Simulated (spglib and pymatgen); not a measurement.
# RbCuCl3 structure problem

An unreduced description of a crystal follows.

```xyz
20
Lattice="5.9867 11.8345 -5.7597 7.9583 15.7164 -0.2312 0.9515 -10.1778 -6.6849" Properties=species:S:1:pos:R:3 pbc="T T T"
Cl     3.0014    -3.5583    -5.3443
Cl     8.7939    13.2017    -7.8178
Cl     6.6662     8.0913    -7.7045
Cl    10.4032    16.0688    -8.0364
Cl     8.1566    10.4003    -5.4009
Cl    13.0151    20.9404    -7.7172
Cl     4.8682    -0.8673    -5.9482
Cl     5.5566     0.1479   -10.4992
Cl     9.2750    14.7745    -4.5929
Cl     7.4234     2.8389   -11.1032
Cl     5.9271     1.7507    -7.6809
Cl     4.4978    -2.4701    -8.7666
Cu     8.7158    12.5874    -4.9969
Cu     5.2124    -0.3597    -8.2237
Cu     6.7085    11.0942    -3.0712
Cu    10.7231    14.0806    -6.9226
Rb     8.3235     5.0660    -8.5068
Rb     5.7832     7.0737    -4.5545
Rb     3.6901     2.3847    -5.2081
Rb    10.0596     9.9310    -8.1719
```

**Question.** Reduce this cell to its standard setting and name the space group.

**Answer.** Monoclinic, point group 2/m, Pearson symbol mS40; the primitive cell holds 20 atoms. Sites, in one of the equivalent choices of origin:

Space group C2/c (No. 15); a = 12.214 Å, b = 6.993 Å, c = 12.565 Å, α = 90.00°, β = 90.62°, γ = 90.00°

```csv
atom,site,symmetry,x,y,z
Rb,8f,1,0.3335,0.0182,0.6252
Cu,4e,2,0.0000,0.0450,0.7500
Cu,4a,-1,0.0000,0.0000,0.0000
Cl,8f,1,0.0711,0.1941,0.1376
Cl,8f,1,0.3372,0.4841,0.0889
Cl,8f,1,0.0867,0.7253,0.1504
```

Coordinates from mp-568857 of the Materials Project (computed, not measured). Worked out with spglib and pymatgen to 0.01 Å.
